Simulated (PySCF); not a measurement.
H4MgOSeSi, SMILES [SiH3][O][Mg][SeH]. Heavy atoms are numbered as in [Mg:1]([SeH:2])[O:4][SiH3:5]. Hydrogens are named by the atom that carries them.

Coordinates come from a B3LYP-D3(BJ)/def2-SVP optimisation. The structure was generated by enumeration; whether it is a known compound was not checked. Other conformers were not sampled.

Level of theory: PBE/pcSseg-1 in PySCF.

GIAO shieldings, no solvent; atoms alike by connectivity are averaged. δ = σ(ref) − σ: ⁷⁷Se against Me2Se (σ = 1634.8 ppm); ¹H against TMS (σ = 31.49 ppm); ¹⁷O against H2O (σ = 334.3 ppm); ²⁹Si against TMS (σ = 335.4 ppm), references at their B3LYP-D3(BJ)/def2-TZVP geometries, non-relativistic.

Computed chemical shifts:
```csv
nucleus,atoms,count,δ (ppm)
⁷⁷Se,Se2 (SeH),1,-841.5
¹H,H on Si5,3,5.69
¹H,H on Se2,1,-1.14
¹⁷O,O4,1,2.6
²⁹Si,Si5 (SiH3),1,-43.6
```
